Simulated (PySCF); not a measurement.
Gas-phase reaction: (CH₃)₂Si + 4 (CH₃)₃Si → 5 CH₃SiH₃ + 3 C₃H₄ (allene)

Energies from PySCF, thermal terms from the rigid-rotor harmonic-oscillator model, ideal gas at 1 bar. † marks an energy on the PBE0/def2-TZVP geometry and frequencies; other levels use their own. MP2 freezes the core. 6-31G* has spherical d functions here. Open shells (unrestricted): (CH₃)₃Si (multiplicity 2); the rest are closed-shell singlets. B3LYP is the form with VWN-RPA correlation. (CH₃)₂Si, (CH₃)₃Si: computed as isolated molecules; such fragments, hydroxides, amides, oligomers or adducts are transient or little studied in the gas. MP2 isn't extrapolated to the basis-set limit.

| level | ΔH°(298 K), kJ |
|---|---|
| B3LYP/6-31G* | 125 |
| MP2/def2-SVP† | 189 |
| MP2/def2-TZVPP† | 225 |
| PBE/def2-TZVP† | ? |
| PBE0/def2-TZVP | ? |
| LDA/def2-TZVP† | ? |
| ωB97X-V/def2-TZVP† | 182 |

### Question
Complete the blanks.

### Answer

- PBE/def2-TZVP†, ΔH°(298 K), kJ: 194
- PBE0/def2-TZVP, ΔH°(298 K), kJ: 244
- LDA/def2-TZVP†, ΔH°(298 K), kJ: 278
